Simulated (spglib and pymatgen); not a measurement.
Film: Nb5Te4, I4/m (No. 87), a = b = 10.4137 Å, c = 3.7025 Å, α = β = γ = 90.00°.

Substrate: SrTiO3, Pm-3m (No. 221), a = b = c = 3.9127 Å, α = β = γ = 90.00°; face (111).

Question: Find a small coincidence cell for low-index faces of Nb5Te4 on SrTiO3 (111), and its misfit.

Answer: This is not unique; one that fits is lattice matching after Zur and McGill, cells up to 250 Å², about 3 % in length and 1 % in angle, strain as put on the film; geometry alone, chemistry at the interface ignored.

| film face | film meshes | substrate meshes | area (Å²) | side 1 (Å) | side 2 (Å) | angle (°) | strain 1 (%) | strain 2 (%) |
|---|---|---|---|---|---|---|---|---|
| (001) | none | – | – | – | – | – | – | – |
| (100) | none | – | – | – | – | – | – | – |
| (110) | 7 | 7 | 185.6 | 14.64 | 14.64 | 60.0 | -0.6 | -1.8 |
| (101) | none | – | – | – | – | – | – | – |

SrTiO3: The structure is the DFT-relaxed one (GGA, GGA+U or r2SCAN) of Materials Project entry mp-5229.

The structure is the DFT-relaxed one (GGA, GGA+U or r2SCAN) of Materials Project entry mp-30797. By spglib and pymatgen, symprec 0.01 Å.
